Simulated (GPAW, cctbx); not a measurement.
## ScBe: what bonding does to one electron reflection, worked out

ScBe, Pmma (no. 51), a = 4.5079 Å, b = 3.1405 Å, c = 4.5019 Å, α = 90.00°, β = 90.00°, γ = 90.00°.

| atom | mult. | x | y | z |
| --- | --- | --- | --- | --- |
| Sc1 | 2 | 1/4 | 0 | 0.7494 |
| Be1 | 2 | 1/4 | 1/2 | 0.2474 |

The start was made by putting kin elements into a known structure type; the compound need not exist, or be stable, in this form.

A DFT run (GPAW, PBE, 450 eV, 7×5×5 k-points (along the axes of the calculation cell), Fermi–Dirac width 0.1 eV) gives the static X-ray structure factor of 010 as 27.552 e for the conventional cell; superposed free atoms give 27.891 e. **Problem.** Find the Fourier component V of the crystal potential and the two-beam extinction distance at 300 kV in both cases.

### 1. Geometry

The cell volume is Ω = 63.73 Å³ and d(010) = 3.1405 Å, so g = 1/d = 0.3184 Å⁻¹.

### 2. The nuclei

Electrons feel nuclei as well as electrons, so the nuclear charges are summed with the same phases.

Phase sums Σ exp(2πi h·x), turned so that the total is real and positive: Sc +2.000, Be -2.000. Then F_Z = 21 × (+2.000) + 4 × (-2.000) = 34.00 e. The electron term has the same sign for this reflection.

### 3. Mott–Bethe

Poisson's equation, term by term, gives V = (e/4πε₀)(F_Z − F)/(πΩg²), with e/4πε₀ = 14.3996 V Å.

The prefactor is 14.3996 × 3.1405²/(π × 63.73) = 0.70931 V per electron. Free atoms: (34.00 − 27.891) × 0.70931 = 4.333 V. Crystal: (34.00 − 27.552) × 0.70931 = 4.574 V. F changes by -1.22 % and V by +5.5 %: the same 0.34 e is measured against F_Z − F = 6.1 e in place of F = 27.9 e.

### 4. Extinction distance

In the two-beam case ξ = 1/(λU) with U = 2γm₀eV/h², that is ξ = 150.41 V Å²/(γλV).

At 300 kV, λ = 0.01969 Å and γ = 1.5871. Free atoms: ξ = 1111 Å. Crystal: ξ = 1053 Å. The thickness fringes go as sin²(πt/ξ), so the two patterns slip by a quarter of a period when t|1/ξ₁ − 1/ξ₀| = 1/4, at t ≈ 500 nm. Thermal motion, absorption and many-beam coupling, left out here, change a real pattern.

### 5. Answer

V(010) is 4.57 V against 4.33 V, and ξ is 1053 against 1111 Å. Limits: static atoms, two beams.

What the underlying runs cost (ScBe), on shared hosts:

| program | run | level | atoms | k-mesh | cutoff | hardware | wall time |
| --- | --- | --- | --- | --- | --- | --- | --- |
| GPAW | relaxation | PBE | 4 | 6×4×4 | 570 eV | 4 MPI ranks of Intel Xeon Platinum 8488C (Sapphire Rapids) | 2 min |
| GPAW | SCF and density | PBE | 4 | 7×5×5 | 450 eV | 4 MPI ranks of Intel Xeon Platinum 8488C (Sapphire Rapids) | 10 s |
| cctbx | structure factors | – | – | – | – | 1 thread of Intel Xeon Platinum 8488C (Sapphire Rapids) | 0.21 s |

Each time is that of one step. Some steps read the files of earlier runs, which need not all be listed here.
